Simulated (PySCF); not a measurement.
Gas-phase reaction: CH3I + C2H2 (acetylene) = HI + C3H4 (allene)

Method: PySCF energies plus ideal-gas RRHO corrections (1 bar). † marks an energy on the PBE0/def2-TZVP geometry and frequencies; other levels use their own. All species are closed-shell singlets. I: scalar-relativistic def2 core potential, no spin-orbit coupling. The harmonic model lacks anharmonicity and excited electronic states, which grow with temperature; levels with a mode under 35 cm⁻¹ are left out.

ΔH° and ΔS° at 298 K: HF/def2-TZVP† -34 kJ, -5 J/K; PBE/def2-SVP -69 kJ, -4 J/K; PBE0/def2-SVP† -65 kJ, -5 J/K.

Q: With the heat capacities included, give log10 K (1 bar) at 500, 1200, 1400, 2000, 2500 K from HF/def2-TZVP†, PBE/def2-SVP, PBE0/def2-SVP†.

A: 
```
T (K)  HF/def2-TZVP†  PBE/def2-SVP  PBE0/def2-SVP†
-----  -------------  ------------  --------------
500              3.3           6.9             6.5
1200             1.2           2.8             2.6
1400             1.0           2.4             2.2
2000             0.7           1.6             1.5
2500             0.5           1.3             1.2
```
